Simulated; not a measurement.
Some atoms of an NVE trajectory of composition Cu11Sn, cell Cu44Sn4, brought to this temperature after a much hotter stage [in the run: it was liquid; mean temperature 1346 K (target 1300 K); density 7.71 g/cm³, volume +5 % from the start cell's; mean pressure 0.8 GPa against a target of 0]; time step 3.0 fs, velocity Verlet. All values below come from PBE (plane waves, PAW). On the run's last frame a denser k-mesh moved the forces by 0.064 eV/Å rms, the static pressure by -0.09 GPa and the free energy by -2 meV/atom, which is about how far such values are converged.

| atom | mass (u) | x y z (Å) | v (Å/fs) | F (eV/Å) |
|---|---|---|---|---|
| Cu12 | 63.546 | 1.21581 8.13371 -0.69874 | 0.002633 -0.002977 -0.004126 | -0.1547 0.8023 0.3370 |
| Cu13 | 63.546 | -0.21967 1.05993 2.53376 | 0.005263 0.002450 -0.007794 | 0.7362 1.0742 0.0588 |
| Cu29 | 63.546 | 7.46996 2.89748 10.11339 | -0.003894 0.007224 -0.001077 | -0.9230 -0.8101 0.2896 |
| Cu43 | 63.546 | -3.22069 6.92592 6.07131 | 0.001501 -0.008129 0.003172 | -0.8195 0.2788 0.2205 |

Question: Give their positions one step later.

Answer: x' = x + vΔt + FΔt²/(2m), with 1 eV/(Å·u) = 0.0096485 Å/fs².
```tsv
atom	x' y' z' (Å)
Cu12	1.22361 8.12533 -0.71089
Cu13	-0.20338 1.06801 2.51042
Cu29	7.45764 2.91859 10.11036
Cu43	-3.21674 6.90173 6.08098
```
